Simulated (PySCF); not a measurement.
Mo(NH)(F)2(Cl)2 (Cl2F2HMoN), SMILES [Mo]([Cl])([F])([Cl])([F])=[NH], multiplicity 1.

Geometry: B3LYP-D3(BJ)/def2-SVP. The spin state was assumed, not searched. The def2 effective core potentials stand for the cores of Mo; spin–orbit coupling is left out.

These are TDA-PBE/def2-SVPD (PySCF 2.14.0) values and carry that method's errors.

Vertical excitations. Gas-phase values at a fixed geometry. State labels are in the subgroup C2v.

```json
[
 {"state": "S1", "symmetry": "B1", "energy (eV)": "2.53", "λ (nm)": "490", "f": "0.000", "main pairs": "HOMO→LUMO 100 %"},
 {"state": "S2", "symmetry": "A2", "energy (eV)": "2.93", "λ (nm)": "423", "f": "0.000", "main pairs": "HOMO−3→LUMO 100 %"},
 {"state": "S3", "symmetry": "B2", "energy (eV)": "3.20", "λ (nm)": "388", "f": "0.046", "main pairs": "HOMO−2→LUMO 80 %, HOMO−4→LUMO 12 %"},
 {"state": "S4", "symmetry": "A1", "energy (eV)": "3.28", "λ (nm)": "378", "f": "0.002", "main pairs": "HOMO−1→LUMO 86 %"},
 {"state": "S5", "symmetry": "B2", "energy (eV)": "3.50", "λ (nm)": "355", "f": "0.015", "main pairs": "HOMO−4→LUMO 87 %"},
 {"state": "S6", "symmetry": "B1", "energy (eV)": "3.55", "λ (nm)": "349", "f": "0.011", "main pairs": "HOMO−5→LUMO 97 %"},
 {"state": "S7", "symmetry": "B1", "energy (eV)": "4.03", "λ (nm)": "308", "f": "0.000", "main pairs": "HOMO−1→LUMO+1 99 %"},
 {"state": "S8", "symmetry": "A2", "energy (eV)": "4.22", "λ (nm)": "294", "f": "0.000", "main pairs": "HOMO−2→LUMO+1 99 %"},
 {"state": "S9", "symmetry": "A1", "energy (eV)": "4.39", "λ (nm)": "282", "f": "0.011", "main pairs": "HOMO→LUMO+1 72 %, HOMO−5→LUMO+1 17 %"},
 {"state": "S10", "symmetry": "A2", "energy (eV)": "4.41", "λ (nm)": "281", "f": "0.000", "main pairs": "HOMO→LUMO+2 98 %"},
 {"state": "T1", "symmetry": "A1", "energy (eV)": "2.33", "λ (nm)": "533", "f": "0", "main pairs": "HOMO−1→LUMO 100 %"},
 {"state": "T2", "symmetry": "B1", "energy (eV)": "2.43", "λ (nm)": "511", "f": "0", "main pairs": "HOMO→LUMO 100 %"},
 {"state": "T3", "symmetry": "B2", "energy (eV)": "2.58", "λ (nm)": "480", "f": "0", "main pairs": "HOMO−2→LUMO 100 %"},
 {"state": "T4", "symmetry": "A2", "energy (eV)": "2.82", "λ (nm)": "440", "f": "0", "main pairs": "HOMO−3→LUMO 100 %"}
]
```
Triplets are in the Tamm–Dancoff approximation.
